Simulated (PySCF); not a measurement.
Gas-phase reaction: 4 SiH3 + C4H8 (cis-2-butene) ⇌ 4 CH3SiH2

Energies from PySCF, thermal terms from the rigid-rotor harmonic-oscillator model, ideal gas at 1 bar. S°(298 K) at PBE0/def2-TZVP differs from the NASA 1993 table for C4H8 (cis-2-butene) (-6 J/mol/K); whether the harmonic model or the table's entry is off was not settled. † marks an energy on the PBE0/def2-TZVP geometry and frequencies. CCSD(T) freezes the core. Open shells (unrestricted): SiH3 (multiplicity 2), CH3SiH2 (multiplicity 2); the rest are closed-shell singlets. CH3SiH2: computed as isolated molecules; such fragments, hydroxides, amides, oligomers or adducts are transient or little studied in the gas. CCSD(T) isn't extrapolated to the basis-set limit. The harmonic model lacks anharmonicity and excited electronic states, which grow with temperature; levels with a mode under 35 cm⁻¹ are left out. Internal rotation in C4H8 (cis-2-butene), CH3SiH2 is treated as a harmonic vibration of one conformer, which makes the entropy rough.

```tsv
level	ΔE electronic, kJ	ΔH°(298 K), kJ	ΔS°(298 K), J/K	ΔG°(800 K), kJ
BLYP/def2-TZVP†	-208	-181	-92	-110
CCSD(T)/def2-SVP†	-189	-163	-92	-92
r2SCAN/def2-TZVP†	-250	-224	-92	-153
ωB97M-V/def2-TZVP†	-242	-215	-92	-144
ωB97X-V/def2-TZVP†	-243	-216	-92	-146
```
ΔH° is lowest at r2SCAN/def2-TZVP† and highest at CCSD(T)/def2-SVP†. No reference value is set beside these.
